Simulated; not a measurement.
# OH on Ta(110): change of the work function

Aim: the work function of Ta(110) at several coverages of OH (top site), and the dipole that each adsorbate carries.

Main program and level: unnamed code; plane-wave DFT, PBE, built-in PAW, in the first sound run; inputs show where later runs differ.

**1. The starting structure**

The cell holds 4 atoms: 4 Ta. Cell: a = 2.867 Å, b = 2.867 Å, c = 25.022 Å, α = 90.0°, β = 90.0°, γ = 70.5°. Vacuum lies along c.

**2. The clean slab**

The bare slab comes first, as the zero from which every change is counted. The two lowest layers are held at bulk places and the upper ones relax. The dipole correction removes the false field that a one-sided slab makes across the periodic vacuum, so each face gets a flat vacuum level of its own.

The input, input.yaml:

```yaml
crystal:
  lattice:
    - [2.3405234457, -1.655, 0.0]
    - [2.3405234457, 1.655, 0.0]
    - [0.0, 0.0, 25.0215703372]
  atoms:
    - { symbol: Ta, position: [0.0, 0.0, 0.3596896549] }
    - { symbol: Ta, position: [0.5, 0.5, 0.453229885] }
    - { symbol: Ta, position: [0.0, 0.0, 0.546770115] }
    - { symbol: Ta, position: [0.5, 0.5, 0.6403103451] }
kpoints:
  mp_grid: { grid: [11, 11, 1] }
hamiltonian:
  xc: pbe
scf:
  occupations: { method: fermi_dirac, width: 0.1 }
  convergence: { dr2_threshold: 1.0e-08 }
efield:
  axis: 3
  dipole_correction: true
  ramp_position: 0.97
  ramp_width: 0.06
relax:
  f_tol: 0.02
  max_steps: 60
  constraints: [{ sites: [0, 1] }]
output:
  write_potential: true
  write_density: true
  volumetric_format: npy
```

Started as:

```console
dft run input.yaml --threads 4 --pin off --max-ram 6144MiB --backend cpu --events-out ev --progress --plain --runs-dir out
```

Numbers of over 12 decimals in the logs are rounded to 6 here.

Output:

```text
Engine: dft, aarch64-unknown-linux-gnu
Pseudopotentials: kind: paw
Pseudopotential: Ta, paw, valence charge 13, recommended cutoff 420 eV (normal), Ta.paw
Functional definition: PBE
  parameter kappa = 0.804
  parameter beta = 0.066725
  exchange = pbe_x(kappa = kappa, mu = beta*pi^2/3)
  correlation = pbe_c(beta = beta)
Crystal: 4 atoms, lattice volume = 193.845 Å³
Basis set: ecut = 420 eV, 3793 PW (Γ), exchange–correlation on 40×40×360 points (8 copies of the dense FFT grid, shifted against one another)
Bands: 32, of which v1, the nominal top of the filled ones, is band 26 counted from 1 (25 counted from 0)
Symmetry: 4 space group operations
k-points: 36 of 121
Non-local potential: Ta, projectors of the file, l = 0: 3, l = 1: 2, l = 2: 2, l = 3: 1
PAW form: soft (Blöchl's): semilocal exchange-correlation on the pseudo side does not see the compensation charge
PAW one-centre angular grid: Ta, 590 points (default); XC on 64 Gauss nodes
Initial density: superposition of atomic densities (neutral atoms: chi_scale 0, normalization atom), corrected by the library's trained network
Initial wavefunctions: pseudopotential atomic-orbital guess
Functional: x = pbe(κ = 0.804, μ = 0.219515), c = pbe(β = 0.066725)
SCF iter   1: F=—  HF=-39726.816541 eV  |F-HF|=—  |Δ(HF+E_count)|=         —  Δρ=5.74e-3  dr2=1.29e0  ethr=1.77e-3  p=0.000 e·Å  D=2.87e-15 V/Å  ΔV_dip=-0.00 eV  dr2_dipole=4.39e-7  V_vac-E_F(+/−)=4.99/4.99 eV  ⟨swp⟩=7.2  Hψ=5576  notcnv=0
efield: sawtooth ramp at fractional position 0.9700 (set: `efield.ramp_position`, or a place that a band, a saddle search or an elastic batch's reference lends), width 0.0600; the density the first Hamiltonian is built on has a dipole p = 0.000 e·Å; the dipole correction subtracts the counter field D = 2.87e-15 V/Å, which shifts the + side's vacuum level by -0.00 eV against the − side's; the planar-averaged density in the ramp window peaks in size at 1.7e-5 e/Å³
preconditioner: auto → LDOS  [metal: Δε(μ)=0.046 eV  Ē_g=3.857 eV  σ=0.100 eV  W_gap=0.12  n_scr=16 (ndim 8)  ℏωp=11.9 eV  f_vac=0.544  D(μ)=5.13/eV (n_scr^D=16)  β→1.0]
SCF iter   2: F=—  HF=-39726.773629 eV  |F-HF|=—  |Δ(HF+E_count)|=   4.29e-2  Δρ=1.67e-3  dr2=2.11e-2  ethr=1.77e-3  p=0.000 e·Å  D=8.43e-6 V/Å  ΔV_dip=-0.00 eV  dr2_dipole=7.31e-7  V_vac-E_F(+/−)=4.81/4.81 eV  ⟨swp⟩=1.6  Hψ=1466  notcnv=0
SCF iter   3: F=—  HF=-39726.774081 eV  |F-HF|=—  |Δ(HF+E_count)|=   4.52e-4  Δρ=4.43e-4  dr2=2.61e-3  ethr=4.06e-5  p=-0.000 e·Å  D=-7.85e-7 V/Å  ΔV_dip=0.00 eV  dr2_dipole=1.41e-8  V_vac-E_F(+/−)=4.83/4.83 eV  ⟨swp⟩=2.1  Hψ=1567  notcnv=0
SCF iter   4: F=—  HF=-39726.774096 eV  |F-HF|=—  |Δ(HF+E_count)|=   1.50e-5  Δρ=1.28e-4  dr2=3.01e-5  ethr=5.02e-6  p=-0.000 e·Å  D=-7.55e-7 V/Å  ΔV_dip=0.00 eV  dr2_dipole=4.69e-10  V_vac-E_F(+/−)=4.82/4.82 eV  ⟨swp⟩=2.1  Hψ=1523  notcnv=0
SCF iter   5: F=—  HF=-39726.774098 eV  |F-HF|=—  |Δ(HF+E_count)|=   1.64e-6  Δρ=3.69e-5  dr2=2.38e-6  ethr=5.78e-8  p=-0.000 e·Å  D=-7.70e-7 V/Å  ΔV_dip=0.00 eV  dr2_dipole=2.40e-11  V_vac-E_F(+/−)=4.82/4.82 eV  ⟨swp⟩=3.1  Hψ=2293  notcnv=0
SCF iter   6: F=—  HF=-39726.773979 eV  |F-HF|=—  |Δ(HF+E_count)|=   1.19e-4  Δρ=1.37e-5  dr2=8.22e-7  ethr=4.58e-9  p=-0.000 e·Å  D=-2.25e-7 V/Å  ΔV_dip=0.00 eV  dr2_dipole=4.92e-12  V_vac-E_F(+/−)=4.82/4.82 eV  ⟨swp⟩=2.4  Hψ=2106  notcnv=0
SCF iter   7: F=—  HF=-39726.773979 eV  |F-HF|=—  |Δ(HF+E_count)|=   1.32e-7  Δρ=3.00e-6  dr2=1.98e-8  ethr=1.58e-9  p=-0.000 e·Å  D=-1.69e-7 V/Å  ΔV_dip=0.00 eV  dr2_dipole=6.95e-13  V_vac-E_F(+/−)=4.82/4.82 eV  ⟨swp⟩=2.3  Hψ=1937  notcnv=0
SCF iter   8: F=-39726.773979 eV  HF=-39726.773979 eV  |F-HF|=6.30e-9  |Δ(HF+E_count)|=   5.45e-8  Δρ=8.65e-7  dr2=2.53e-9  ethr=1.92e-11  p=-0.000 e·Å  D=-7.14e-8 V/Å  ΔV_dip=0.00 eV  dr2_dipole=5.02e-15  V_vac-E_F(+/−)=4.82/4.82 eV  ⟨swp⟩=10.8  Hψ=8621  notcnv=0
SCF 1 converged in 8 iterations: F = -39726.773979 eV  dr2 = 2.53e-9
  greatest PAW one-centre occupation: 0.999 electrons in one spin orbital (limit 2), on the Ta atom at site 0 (counted from 0), in its partial waves of l = 0
relax step   1: F+E_penalty+E_count = -39726.77397877 eV  Δ(F+E_penalty+E_count) = +0.000e0 eV  max|allowed force component| = 4.103e-1 eV/Å  Δτ_max = 0.0000 Å  (8 SCF iters, accepted)
Initial density: handed on by an earlier stage of this run
Initial wavefunctions: those handed on with the density
iter 1 solved again at ethr=2.45e-3 eV; its pass at ethr=3.10e-3 eV (dr2=1.27e0 eV) is discarded
SCF iter   1: F=—  HF=-39726.851563 eV  |F-HF|=—  |Δ(HF+E_count)|=         —  Δρ=1.00e-2  dr2=1.16e0  ethr=2.45e-3  p=0.000 e·Å  D=9.11e-7 V/Å  ΔV_dip=-0.00 eV  dr2_dipole=9.11e-3  V_vac-E_F(+/−)=4.85/4.85 eV  ⟨swp⟩=1.0  Hψ=4664  notcnv=0
efield: sawtooth ramp at fractional position 0.9700 (set: `efield.ramp_position`, or a place that a band, a saddle search or an elastic batch's reference lends), width 0.0600; the density the first Hamiltonian is built on has a dipole p = 0.000 e·Å; the dipole correction subtracts the counter field D = 9.11e-7 V/Å, which shifts the + side's vacuum level by -0.00 eV against the − side's; the planar-averaged density in the ramp window peaks in size at 9.5e-6 e/Å³
preconditioner: auto → LDOS  [metal: Δε(μ)=0.019 eV  Ē_g=3.964 eV  σ=0.100 eV  W_gap=0.05  n_scr=16 (ndim 8)  ℏωp=11.9 eV  f_vac=0.554  D(μ)=4.72/eV (n_scr^D=16)  β→1.0]
SCF iter   2: F=—  HF=-39726.787296 eV  |F-HF|=—  |Δ(HF+E_count)|=   6.43e-2  Δρ=5.89e-3  dr2=3.23e-1  ethr=2.23e-3  p=0.015 e·Å  D=1.39e-2 V/Å  ΔV_dip=-0.35 eV  dr2_dipole=2.01e-4  V_vac-E_F(+/−)=4.47/4.81 eV  ⟨swp⟩=3.0  Hψ=1855  notcnv=0
SCF iter   3: F=—  HF=-39726.754318 eV  |F-HF|=—  |Δ(HF+E_count)|=   3.30e-2  Δρ=1.75e-3  dr2=2.77e-2  ethr=6.20e-4  p=0.007 e·Å  D=6.07e-3 V/Å  ΔV_dip=-0.15 eV  dr2_dipole=7.87e-4  V_vac-E_F(+/−)=4.68/4.83 eV  ⟨swp⟩=3.0  Hψ=2217  notcnv=0
SCF iter   4: F=—  HF=-39726.750420 eV  |F-HF|=—  |Δ(HF+E_count)|=   3.90e-3  Δρ=4.06e-4  dr2=6.06e-4  ethr=5.33e-5  p=0.007 e·Å  D=6.51e-3 V/Å  ΔV_dip=-0.16 eV  dr2_dipole=7.52e-7  V_vac-E_F(+/−)=4.66/4.82 eV  ⟨swp⟩=2.8  Hψ=1965  notcnv=0
SCF iter   5: F=—  HF=-39726.750616 eV  |F-HF|=—  |Δ(HF+E_count)|=   1.96e-4  Δρ=1.22e-4  dr2=5.70e-5  ethr=1.17e-6  p=0.007 e·Å  D=6.34e-3 V/Å  ΔV_dip=-0.16 eV  dr2_dipole=2.47e-6  V_vac-E_F(+/−)=4.66/4.82 eV  ⟨swp⟩=2.1  Hψ=1658  notcnv=0
SCF iter   6: F=—  HF=-39726.750626 eV  |F-HF|=—  |Δ(HF+E_count)|=   1.02e-5  Δρ=3.78e-5  dr2=1.87e-5  ethr=1.10e-7  p=0.007 e·Å  D=6.09e-3 V/Å  ΔV_dip=-0.15 eV  dr2_dipole=5.48e-6  V_vac-E_F(+/−)=4.67/4.82 eV  ⟨swp⟩=2.3  Hψ=1795  notcnv=0
SCF iter   7: F=—  HF=-39726.750623 eV  |F-HF|=—  |Δ(HF+E_count)|=   3.60e-6  Δρ=1.61e-5  dr2=3.10e-6  ethr=3.61e-8  p=0.006 e·Å  D=6.02e-3 V/Å  ΔV_dip=-0.15 eV  dr2_dipole=1.94e-7  V_vac-E_F(+/−)=4.67/4.82 eV  ⟨swp⟩=1.8  Hψ=1353  notcnv=0
SCF iter   8: F=—  HF=-39726.750503 eV  |F-HF|=—  |Δ(HF+E_count)|=   1.20e-4  Δρ=3.36e-6  dr2=5.28e-8  ethr=5.96e-9  p=0.006 e·Å  D=5.94e-3 V/Å  ΔV_dip=-0.15 eV  dr2_dipole=1.93e-9  V_vac-E_F(+/−)=4.67/4.82 eV  ⟨swp⟩=2.1  Hψ=1398  notcnv=0
SCF iter   9: F=-39726.750503 eV  HF=-39726.750503 eV  |F-HF|=8.18e-9  |Δ(HF+E_count)|=   3.33e-8  Δρ=1.21e-6  dr2=7.30e-9  ethr=1.92e-11  p=0.006 e·Å  D=5.93e-3 V/Å  ΔV_dip=-0.15 eV  dr2_dipole=1.38e-9  V_vac-E_F(+/−)=4.67/4.82 eV  ⟨swp⟩=11.3  Hψ=9176  notcnv=0
SCF 2 converged in 9 iterations: F = -39726.750503 eV  dr2 = 7.30e-9
  greatest PAW one-centre occupation: 1.000 electrons in one spin orbital (limit 2), on the Ta atom at site 3 (counted from 0), in its partial waves of l = 0
relax step   2: F+E_penalty+E_count = -39726.75050283 eV  Δ(F+E_penalty+E_count) = +2.348e-2 eV  max|allowed force component| = 8.002e-1 eV/Å  Δτ_max = 0.1925 Å  (9 SCF iters, rejected (line search))
iter 1 solved again at ethr=8.74e-4 eV; its pass at ethr=3.10e-3 eV (dr2=4.55e-1 eV) is discarded
SCF iter   1: F=—  HF=-39726.828476 eV  |F-HF|=—  |Δ(HF+E_count)|=         —  Δρ=5.81e-3  dr2=4.52e-1  ethr=8.74e-4  p=0.006 e·Å  D=5.93e-3 V/Å  ΔV_dip=-0.15 eV  dr2_dipole=6.56e-3  V_vac-E_F(+/−)=4.65/4.80 eV  ⟨swp⟩=1.4  Hψ=4051  notcnv=0
efield: sawtooth ramp at fractional position 0.9700 (set: `efield.ramp_position`, or a place that a band, a saddle search or an elastic batch's reference lends), width 0.0600; the density the first Hamiltonian is built on has a dipole p = 0.006 e·Å; the dipole correction subtracts the counter field D = 5.93e-3 V/Å, which shifts the + side's vacuum level by -0.15 eV against the − side's; the planar-averaged density in the ramp window peaks in size at 5.6e-6 e/Å³
preconditioner: auto → LDOS  [metal: Δε(μ)=0.009 eV  Ē_g=3.837 eV  σ=0.100 eV  W_gap=0.02  n_scr=16 (ndim 8)  ℏωp=11.9 eV  f_vac=0.547  D(μ)=5.41/eV (n_scr^D=16)  β→1.0]
SCF iter   2: F=—  HF=-39726.801798 eV  |F-HF|=—  |Δ(HF+E_count)|=   2.67e-2  Δρ=3.15e-3  dr2=6.56e-2  ethr=8.70e-4  p=-0.002 e·Å  D=-2.17e-3 V/Å  ΔV_dip=0.05 eV  dr2_dipole=3.34e-3  V_vac-E_F(+/−)=4.88/4.82 eV  ⟨swp⟩=2.8  Hψ=1790  notcnv=0
SCF iter   3: F=—  HF=-39726.794878 eV  |F-HF|=—  |Δ(HF+E_count)|=   6.92e-3  Δρ=1.10e-3  dr2=1.29e-2  ethr=1.26e-4  p=0.002 e·Å  D=2.33e-3 V/Å  ΔV_dip=-0.06 eV  dr2_dipole=1.21e-3  V_vac-E_F(+/−)=4.76/4.82 eV  ⟨swp⟩=2.7  Hψ=2252  notcnv=0
SCF iter   4: F=—  HF=-39726.793424 eV  |F-HF|=—  |Δ(HF+E_count)|=   1.45e-3  Δρ=2.91e-4  dr2=9.55e-4  ethr=2.48e-5  p=0.002 e·Å  D=1.91e-3 V/Å  ΔV_dip=-0.05 eV  dr2_dipole=1.97e-4  V_vac-E_F(+/−)=4.77/4.82 eV  ⟨swp⟩=2.0  Hψ=1522  notcnv=0
SCF iter   5: F=—  HF=-39726.793406 eV  |F-HF|=—  |Δ(HF+E_count)|=   1.83e-5  Δρ=8.61e-5  dr2=4.85e-5  ethr=1.84e-6  p=0.002 e·Å  D=1.92e-3 V/Å  ΔV_dip=-0.05 eV  dr2_dipole=2.48e-6  V_vac-E_F(+/−)=4.77/4.82 eV  ⟨swp⟩=2.1  Hψ=1527  notcnv=0
SCF iter   6: F=—  HF=-39726.793390 eV  |F-HF|=—  |Δ(HF+E_count)|=   1.58e-5  Δρ=2.46e-5  dr2=1.70e-6  ethr=9.33e-8  p=0.002 e·Å  D=2.06e-3 V/Å  ΔV_dip=-0.05 eV  dr2_dipole=6.58e-8  V_vac-E_F(+/−)=4.77/4.82 eV  ⟨swp⟩=2.5  Hψ=2015  notcnv=0
SCF iter   7: F=—  HF=-39726.793267 eV  |F-HF|=—  |Δ(HF+E_count)|=   1.23e-4  Δρ=8.43e-6  dr2=2.74e-7  ethr=3.28e-9  p=0.002 e·Å  D=2.11e-3 V/Å  ΔV_dip=-0.05 eV  dr2_dipole=2.11e-8  V_vac-E_F(+/−)=4.77/4.82 eV  ⟨swp⟩=2.7  Hψ=2147  notcnv=0
SCF iter   8: F=—  HF=-39726.793268 eV  |F-HF|=—  |Δ(HF+E_count)|=   1.69e-7  Δρ=2.38e-6  dr2=3.63e-8  ethr=5.27e-10  p=0.002 e·Å  D=2.16e-3 V/Å  ΔV_dip=-0.05 eV  dr2_dipole=8.81e-12  V_vac-E_F(+/−)=4.76/4.82 eV  ⟨swp⟩=2.1  Hψ=1551  notcnv=0
SCF iter   9: F=-39726.793268 eV  HF=-39726.793268 eV  |F-HF|=2.10e-9  |Δ(HF+E_count)|=   2.42e-8  Δρ=8.52e-7  dr2=4.12e-9  ethr=1.92e-11  p=0.002 e·Å  D=2.18e-3 V/Å  ΔV_dip=-0.05 eV  dr2_dipole=3.68e-10  V_vac-E_F(+/−)=4.76/4.82 eV  ⟨swp⟩=10.8  Hψ=8734  notcnv=0
SCF 3 converged in 9 iterations: F = -39726.793268 eV  dr2 = 4.12e-9
relax step   3: F+E_penalty+E_count = -39726.79326767 eV  Δ(F+E_penalty+E_count) = -1.929e-2 eV  max|allowed force component| = 1.481e-2 eV/Å  Δτ_max = 0.0866 Å  (9 SCF iters, accepted)
NSCF: frozen V_eff on 36 k-points
the search or the solves at the SCF's close seem to have found levels that the self-consistency loop had missed (the run counts 1). By its estimate they hold under 1e-12 electrons; where the run keeps them, the occupations were computed again with them
SCF converged after 9 iterations
Free energy (F): -39726.793268 eV
Harris-Foulkes:  -39726.793268 eV  (|F-HF|=2.10e-9)
Internal energy: -39726.619239 eV  (E = F + TS)
E sigma→0 (E₀):  -39726.706253 eV
Entropy (-TS):   -0.174029 eV (-43.507 meV/atom)
Fermi energy:    4.111105 eV
Dipole field:    D = 0.002208 V/Å  (p = 0.002365 e·Å, saw-weighted, corrected)
Work function:   Φ+ = 4.7634 eV   Φ− = 4.8186 eV
Levels:          The Fermi level and band energies are counted from a zero that moves with the ramp; work functions are not
--- Per-component energies (eV) ---
  E_band       = -1175.886433
  E_kinetic    = 1457.869717
  E_local      = -55602.794995  (includes V_loc(G=0)·N_el)
  E_nonlocal   = 59.711656
  E_hartree    = 27085.726221
  E_xc         = -870.120434
  E_vxc        = -811.224902  (∫ρ·V_xc dr)
  E_paw        = -33585.923396  (= ΣΔE_a)
  E_vpaw       = -450.909322  (= ΣTr[D̂ρ^β])
  E_aug_tail   = 0.000571  (compensation charges beyond the density's cutoff)
  E_efield     = 0.000003  (sawtooth field / dipole correction)
  E_vefield    = 0.002354  (∫n·V_field dr)
  E_ewald      = 21728.911418
  E_smearing   = -0.174029  (= −TS)
  E_closure    = -0.000000  (closes the sum)
  Σ components = -39726.793268   (vs F -39726.793268, Δ=0.00e0)
--- Forces (eV/Å), atoms counted from 1 ---
  atom   1  Ta     0.00000000     0.00000000     0.43185866
  atom   2  Ta     0.00000000     0.00000000    -0.43830934
  atom   3  Ta     0.00000000     0.00000000    -0.00836125
  atom   4  Ta     0.00000000     0.00000000     0.01481155
  max |Σ_I F_I| component: 3.80e-7 eV/Å
--- Band table (eV; the first three rows and the last of 36) ---
  k-point 0: bands = [... 22 lower, 3.5810, 3.8003, 3.9062, 4.4734, 4.5172, 4.6568, 5.1217, 5.3437, ... 2 higher]
  k-point 1: bands = [... 22 lower, 3.4820, 3.7735, 3.9079, 4.2246, 4.4284, 4.7556, 5.0015, 5.2219, ... 2 higher]
  k-point 2: bands = [... 22 lower, 3.3103, 3.5831, 3.7412, 3.8835, 4.0548, 4.2846, 5.3467, 5.5402, ... 2 higher]
  k-point 35: bands = [... 22 lower, 2.8106, 3.3602, 3.9139, 5.4541, 5.5909, 6.2755, 6.5731, 6.8718, ... 2 higher]
--- Relaxed structure (3 steps of the walk, 2 accepted, 0 SCFs on fresh bases) ---
  F+E_penalty+E_count = -39726.79326767 eV   max|allowed force component| = 1.481e-2 eV/Å
  atoms:
    - { symbol: Ta, position: [0.0, 0.0, 0.3596896549] }
    - { symbol: Ta, position: [0.5, 0.5, 0.453230] }
    - { symbol: Ta, position: [0.0, 0.0, 0.546963] }
    - { symbol: Ta, position: [0.5, 0.5, 0.636847] }
```

The job ended after 12 s (4 threads of Arm Neoverse V2, shared host; peak memory 0.54 GiB; 47 s of CPU time).

Relaxation path:

```csv
step,energy less that of the first step (eV),largest force component (eV/Å)
1,0.0000,0.4103
2,0.0235,0.8002
3,-0.0193,0.0148
```

Relaxation step 2 was tried and not accepted.

Forces are held to the 4 operations that the run works with; a distortion that breaks them can't arise in this run.

The atoms that moved most (Å):

```csv
atom,dx,dy,dz,length
Ta4,0.000,0.000,-0.087,0.087
```

The relaxed structure:

```xyz
4
Lattice="2.3405 -1.6550 0.0000 2.3405 1.6550 0.0000 0.0000 0.0000 25.0216" Properties=species:S:1:pos:R:3
Ta    0.0000    0.0000    9.0000
Ta    2.3405    0.0000   11.3405
Ta    0.0000    0.0000   13.6859
Ta    2.3405    0.0000   15.9349
```

This step gave:

| Item | Value |
| --- | --- |
| energy at zero smearing | -39726.7063 eV |
| work function, upper face | 4.763 eV |
| work function, lower face | 4.819 eV |
| dipole along the normal | 0.002365 e·Å |
| step between the vacuum levels | -0.05524 eV |

Running mean over 2.341 Å of the planar mean; the ramp of the sawtooth is left out. Table of electron's electrostatic potential energy less the Fermi level by z:

```csv
z (Å),electron's electrostatic potential energy less the Fermi level (eV)
4,4.82
5,4.80
6,4.62
7,2.96
8,-5.20
9,-10.1
10,-10.0
11,-9.98
12,-9.95
13,-9.95
14,-10.3
15,-10.9
16,-10.1
17,-4.59
18,3.16
19,4.60
20,4.75
21,4.76
```

The relaxation took 3 steps and lowered the energy by 0.019 eV; the largest force on the free atoms ends at 0.015 eV/Å.

The work function of the upper face is 4.76 eV.

[end of part 1 of 5]

[Logs are printed without paths, hosts, clocks, repeated set-up lines and the standing remarks that a program may print on its own settings, such as how far it seeks lower states.]

[Hosts, paths, dates, database ids (printed as entryN), source tags and the programs' standing remarks are cut or masked in the printed files.]

[Maps of the electrostatic potential energy from the program leave out the sawtooth potential of an applied field or a dipole correction, so their vacuum need not be flat; planar profiles and work functions include it.]
